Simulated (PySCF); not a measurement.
Gas-phase reaction: 3 CH3SiH3 + 4 C3H6 (propylene) ⇌ 3 vinylsilane + 3 C3H8

Computed with PySCF (xtb for GFN2) and rigid-rotor harmonic-oscillator thermochemistry at 1 bar. † marks an energy on the PBE0/def2-TZVP geometry and frequencies; other levels use their own. MP2 and CCSD(T) freeze the core. All species are closed-shell singlets. MP2 isn't extrapolated to the basis-set limit; its ΔH°(298 K) is -58.8 kJ in def2-SVP and -43.9 kJ in def2-TZVPP. CCSD(T) isn't extrapolated to the basis-set limit; its ΔH°(298 K) is -52.8 kJ in def2-SVP and -37.6 kJ in def2-TZVPP. The harmonic model lacks anharmonicity and excited electronic states, which grow with temperature; levels with a mode under 35 cm⁻¹ are left out. Internal rotation in CH3SiH3, C3H6 (propylene), vinylsilane, C3H8 is treated as a harmonic vibration of one conformer, which makes the entropy rough.

```csv
level,"ΔE electronic, kJ","ΔH°(298 K), kJ","ΔS°(298 K), J/K","ΔG°(2500 K), kJ"
BLYP/def2-TZVP†,-14,5,-160,397
CCSD(T)/def2-TZVPP†,-57,-38,-160,354
GFN2-xTB,-94,-74,-155,304
MP2/def2-SVP†,-79,-59,-160,333
PBE0/def2-QZVP†,-52,-32,-160,359
PBE0/def2-TZVP,-54,-34,-160,357
LDA/def2-TZVP†,-74,-54,-160,337
ωB97M-V/def2-TZVP†,-54,-34,-160,357
```
ΔH° is lowest at GFN2-xTB and highest at BLYP/def2-TZVP†. No reference value is set beside these.
